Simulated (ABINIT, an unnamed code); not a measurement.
An unnamed-code input for a self-consistent single point of KSrCO3F (P1, 7 atoms in the cell) (DFT, LDA (PW92), plane waves, PAW files made with PBE):

Input for the unnamed code:
```yaml
crystal:
  lattice:
    - [5.207975, 0.000000, 0.000000]
    - [-2.603987, 4.510238, 0.000000]
    - [0.000000, 0.000000, 4.671062]
  atoms:
    - { symbol: K, position_ang: [2.556504, 1.527342, 0.005773] }
    - { symbol: Sr, position_ang: [-0.010918, 2.967425, 2.365557] }
    - { symbol: C, position_ang: [0.037490, -0.037764, 2.306645] }
    - { symbol: O, position_ang: [2.647334, 3.254525, 2.319178] }
    - { symbol: O, position_ang: [4.117568, 0.608102, 2.335652] }
    - { symbol: O, position_ang: [1.117816, 0.675728, 2.311087] }
    - { symbol: F, position_ang: [-0.049837, 3.031940, 0.033762] }
kpoints:
  mp_grid:
    grid: [4, 4, 4]
hamiltonian:
  xc: lda
  pseudopotentials:
    paw: { folder: ./paw }
    kind: paw
scf:
  occupations:
    method: fermi_dirac
    width: 0.02 eV
output:
  forces: true
  eigenvalues: true
  stress: true
```

Q: Write the same calculation as an input for ABINIT.

A: This is the input that was run; spellings and numerical settings could be chosen otherwise.

```
# KSrCO3F, PseudoDojo nc-sr-04 LDA standard
pp_dirpath "./"
pseudos "K.upf, Sr.upf, C.upf, O.upf, F.upf"
acell 9.8416464139 9.8416448740 8.8270278911
rprim
         1.0000000000    0.0000000000    0.0000000000
        -0.4999999822    0.8660254140    0.0000000000
         0.0000000000    0.0000000000    1.0000000000
natom 7
ntypat 5
znucl 19 38 6 8 9
typat 1 2 3 4 4 4 5
xcart
         4.8310923157    2.8862589972    0.0109102065
        -0.0206323901    5.6076212967    4.4702540809
        -4.8499771783    8.4517505385    4.3589276051
         5.0027359119    6.1501601551    4.3826105209
         7.7810764275    1.1491459691    4.4137434483
         2.1123668404    1.2769415490    4.3673221086
        -0.0941790002    5.7295359276    0.0638017576
ecut 42
ixc 7
occopt 3
tsmear 0.00073499
nband 31
kptopt 1
ngkpt 4 4 4
nshiftk 1
shiftk 0 0 0
nstep 50
toldfe 1.0e-09
prtwf 0
prtden 0
enunit 1
```

Basis, cutoffs, solver keys and any potentials are the target program's own. This input uses DFT, LDA (PW92), plane waves, norm-conserving pseudopotentials (PseudoDojo nc-sr-04 LDA standard). LDA parametrisations can differ slightly between programs.

The starting cell comes from a database of computed structures (which also holds hypothetical and non-ambient phases and stackings), without a prior relaxation at this level. Its atoms were displaced at random from the sites of space group no. 187. For this run, on top of that: lattice scaled by 0.98.
